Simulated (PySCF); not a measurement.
Gas-phase reaction: 2 SbH3 = Sb2 + 6 H

Energies from PySCF (xtb for GFN2), thermal terms from the rigid-rotor harmonic-oscillator model, ideal gas at 1 bar. † marks an energy on the PBE0/def2-TZVP geometry and frequencies; other levels use their own. MP2 and CCSD(T) freeze the core. Open shells (unrestricted): H (multiplicity 2); the rest are closed-shell singlets. GFN2 has no spin-polarisation term. B3LYP is the form with VWN-RPA correlation. Sb: scalar-relativistic def2 core potential, no spin-orbit coupling. MP2 isn't extrapolated to the basis-set limit; its ΔH°(298 K) is 1108.8 kJ in def2-SVP and 1167.7 kJ in def2-TZVPP. CCSD(T) isn't extrapolated to the basis-set limit; its ΔH°(298 K) is 1211.7 kJ in def2-SVP and 1285.1 kJ in def2-TZVPP. The harmonic model lacks anharmonicity and excited electronic states, which grow with temperature; levels with a mode under 35 cm⁻¹ are left out.

```
level                ΔE electronic, kJ  ΔH°(298 K), kJ  ΔS°(298 K), J/K  ΔG°(600 K), kJ
-------------------  -----------------  --------------  ---------------  --------------
B3LYP/def2-TZVP†                  1380            1307              479            1011
BLYP/def2-TZVP†                   1344            1271              479             976
CCSD(T)/def2-SVP†                 1285            1212              479             916
CCSD(T)/def2-TZVPP†               1358            1285              479             990
GFN2-xTB                          1571            1510              480            1214
MP2/def2-TZVPP†                   1241            1168              479             872
PBE/def2-TZVP†                    1315            1242              479             946
PBE0/def2-QZVP†                   1337            1264              479             968
r2SCAN/def2-TZVP†                 1358            1285              479             990
ωB97M-V/def2-TZVP†                1402            1329              479            1034
ωB97X-V/def2-TZVP†                1410            1337              479            1041
```
ΔH° is lowest at MP2/def2-TZVPP† and highest at GFN2-xTB. No reference value is set beside these.
